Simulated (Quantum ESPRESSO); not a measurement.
## Quick settings and what they miss: CaAl2Ge2 (P1, 5 atoms in the cell)

Self-consistent single point.

```
Ca(AlGe)2
1.0
    4.16967     0.00000     0.00000
   -2.08483     3.61104     0.00000
    0.00000     0.00000     7.15371
Ca Al Ge
1 2 2
Direct
  0.00192   0.00183   0.99878
  0.66900   0.33772   0.36902
  0.33595   0.66638   0.63155
  0.33112   0.66966   0.26485
  0.66201   0.32440   0.73579
```

Computed with PBEsol, PSlibrary PAW (PBE) pseudopotentials (plane waves; Quantum ESPRESSO).

Base settings: ecutwfc = 50 Ry; ecutrho = 300 Ry; occupations = smearing; smearing = marzari-vanderbilt; degauss = 0.0073499 Ry; input_dft = pbesol; K_POINTS = automatic 6 6 3 0 0 0; conv_thr = 1e-09 Ry; mixing_beta = 0.7.

Tight run (finer mesh or higher cutoff; not a proven limit): ecutwfc: 50 Ry → 70 Ry; ecutrho: 300 Ry → 420 Ry; conv_thr: 1e-09 Ry → 7.3e-11 Ry; K_POINTS: automatic 6 6 3 0 0 0 → automatic 9 9 5 0 0 0. It gave Fermi level (on the code's own zero) 6.74 eV; pressure -0.22 GPa; largest force (vector length) 0.418 eV/Å.

Quick runs, as changes from the base:
- A: the base itself
- B: ecutwfc: 50 Ry → 30 Ry; ecutrho: 300 Ry → 180 Ry; K_POINTS: automatic 6 6 3 0 0 0 → automatic 1 1 1 1 1 1
- C: ecutwfc: 50 Ry → 30 Ry; ecutrho: 300 Ry → 180 Ry; degauss: 0.0073499 Ry → 0.019992 Ry; input_dft: pbesol → default; pseudopotentials: {Ca: Ca.pbe-spn-kjpaw_psl.1.0.0.UPF, Al: Al.pbe-n-kjpaw_psl.1.0.0.UPF, Ge: Ge.pbe-n-kjpaw_psl.1.0.0.UPF} → {Ca: Ca.pz-spn-kjpaw_psl.1.0.0.UPF, Al: Al.pz-n-kjpaw_psl.1.0.0.UPF, Ge: Ge.pz-n-kjpaw_psl.1.0.0.UPF}; K_POINTS: automatic 6 6 3 0 0 0 → automatic 6 6 6 0 0 0 [LDA (PZ)]
- D: ecutwfc: 50 Ry → 40 Ry; ecutrho: 300 Ry → 240 Ry; smearing: marzari-vanderbilt → fermi-dirac; degauss: 0.0073499 Ry → 0.0147 Ry; K_POINTS: automatic 6 6 3 0 0 0 → automatic 6 6 6 0 0 0
- E: ecutwfc: 50 Ry → 30 Ry; ecutrho: 300 Ry → 180 Ry; K_POINTS: automatic 6 6 3 0 0 0 → automatic 3 3 3 0 0 0
- F: ecutwfc: 50 Ry → 40 Ry; ecutrho: 300 Ry → 240 Ry; smearing: marzari-vanderbilt → methfessel-paxton; degauss: 0.0073499 Ry → 0.036749 Ry; input_dft: pbesol → default; pseudopotentials: {Ca: Ca.pbe-spn-kjpaw_psl.1.0.0.UPF, Al: Al.pbe-n-kjpaw_psl.1.0.0.UPF, Ge: Ge.pbe-n-kjpaw_psl.1.0.0.UPF} → {Ca: Ca.pz-spn-kjpaw_psl.1.0.0.UPF, Al: Al.pz-n-kjpaw_psl.1.0.0.UPF, Ge: Ge.pz-n-kjpaw_psl.1.0.0.UPF}; K_POINTS: automatic 6 6 3 0 0 0 → automatic 2 2 2 0 0 0 [LDA (PZ)]

Energies are extrapolated to zero smearing width, which holds to low order in the width alone (under cold and Methfessel-Paxton smearing the free energy itself is taken).

Dashes: time of B, E, under 30 s; energy of C, F, another energy zero.

† marks runs with another functional, U, potentials or spin treatment: their distance from the tight run is not a convergence error alone.

The count of work is k-points × plane waves × bands × iterations; it is no time. Core times come from one kind of shared machine and are given to one figure; runs under 30 s give none.

The starting cell comes from a database of computed structures (which also holds hypothetical and non-ambient phases and stackings), without a prior relaxation at this level. Its atoms were displaced at random from the sites of space group no. 164.

| run | energy less tight (meV/atom) | pressure less tight (GPa) | largest miss in a force vector (eV/Å) | count of work / tight | core time / tight (rough) |
|---|---|---|---|---|---|
| A | 7.3 | -0.07 | 0.023 | 0.17 | 0.2 |
| B | -49.2 | -0.90 | 0.759 | 0.0042 | – |
| C† | – | -2.89 | 0.081 | 0.12 | 0.1 |
| D | 11.6 | 0.00 | 0.057 | 0.22 | 0.2 |
| E | 149.8 | -0.68 | 0.225 | 0.017 | – |
| F† | – | -1.29 | 0.799 | 0.022 | 0.03 |

Among the runs at the tight run's level, the energy misses run from 7.3 to 149.8 meV/atom.
